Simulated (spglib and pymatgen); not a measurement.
Space group P2/m (No. 10); a = 5.4468 Å, b = 2.9164 Å, c = 6.1807 Å, α = γ = 90.00°, β = 90.05°

| atom | site | symmetry | x | y | z |
|---|---|---|---|---|---|
| Cr | 1h | 2/m | 0.5000 | 0.5000 | 0.5000 |
| Fe | 1a | 2/m | 0.0000 | 0.0000 | 0.0000 |
| As | 2n | m | 0.3164 | 0.5000 | 0.1285 |
| As | 2m | m | 0.1676 | 0.0000 | 0.6438 |

Q: List the spots of the zero-order Laue zone for the beam along [112].

A: one of each Friedel pair, out to 0.84 1/Å (kinematic intensities, thin crystal, no double diffraction; above 0.5 % of the strongest):

| hkl | g (1/Å) | d (Å) | I (%) |
|---|---|---|---|
| 1 -1 0 | 0.389 | 2.571 | 100 |
| 2 0 -1 | 0.401 | 2.493 | 55 |
| 1 1 -1 | 0.421 | 2.374 | 51 |
| 3 -1 -1 | 0.669 | 1.496 | 0.5 |
| 3 1 -2 | 0.725 | 1.380 | 20 |
| 2 -2 0 | 0.778 | 1.286 | 0.6 |
| 4 0 -2 | 0.802 | 1.247 | 9.9 |
| 2 2 -2 | 0.842 | 1.187 | 8.6 |

Structure: Materials Project mp-1226236, relaxed with DFT. Analysis: spglib and pymatgen, 0.01 Å.
